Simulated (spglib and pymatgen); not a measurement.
## CaZrS₃ in Pnma

Space group Pnma (No. 62); a = 7.082 Å, b = 9.662 Å, c = 6.588 Å, α = 90.00°, β = 90.00°, γ = 90.00°

```tsv
atom	site	symmetry	x	y	z
Ca	4c	.m.	0.0928	0.2500	0.0334
Zr	4b	-1	0.0000	0.0000	0.5000
S	8d	1	0.3094	0.0641	0.3166
S	4c	.m.	0.0345	0.7500	0.3746
```

Q: List all atoms of the conventional cell.

A: 20 atoms, in fractional coordinates:

```csv
atom,x,y,z
Ca,0.0928,0.2500,0.0334
Ca,0.4072,0.7500,0.5334
Ca,0.5928,0.2500,0.4666
Ca,0.9072,0.7500,0.9666
Zr,0.0000,0.0000,0.5000
Zr,0.0000,0.5000,0.5000
Zr,0.5000,0.0000,0.0000
Zr,0.5000,0.5000,0.0000
S,0.1906,0.5641,0.8166
S,0.1906,0.9359,0.8166
S,0.3094,0.0641,0.3166
S,0.3094,0.4359,0.3166
S,0.6906,0.5641,0.6834
S,0.6906,0.9359,0.6834
S,0.8094,0.0641,0.1834
S,0.8094,0.4359,0.1834
S,0.0345,0.7500,0.3746
S,0.4655,0.2500,0.8746
S,0.5345,0.7500,0.1254
S,0.9655,0.2500,0.6254
```

Coordinates from mp-7781 of the Materials Project (computed, not measured). Worked out with spglib and pymatgen to 0.01 Å.
